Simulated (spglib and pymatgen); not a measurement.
Hf6Zn16Cu7: cubic, a = 12.0632 Å, b = 12.0632 Å, c = 12.0632 Å, α = 90.00°, β = 90.00°, γ = 90.00°.

**Question.** Compute d for (2 -2 1) and (323) and their interplanar angle.

**Answer.** d(2 -2 1) = 4.021 Å, d(323) = 2.572 Å, angle between normals 69.2°; both lie in the zone [-8 -3 10].

**Question.** Compute d for (-1 2 -1) and (133) and their interplanar angle.

**Answer.** d(-1 2 -1) = 4.925 Å, d(133) = 2.767 Å, angle between normals 79.2°; both lie in the zone [9 2 -5].

**Question.** Give the spacings of the planes (3 3 -2) and (-2 3 2) and the angle between them.

**Answer.** d(3 3 -2) = 2.572 Å, d(-2 3 2) = 2.926 Å, angle between normals 93.0°; both lie in the zone [12 -2 15].

The structure is the DFT-relaxed one (GGA, GGA+U or r2SCAN) of Materials Project entry mp-1194036. (spglib and pymatgen; tolerance 0.01 Å.)
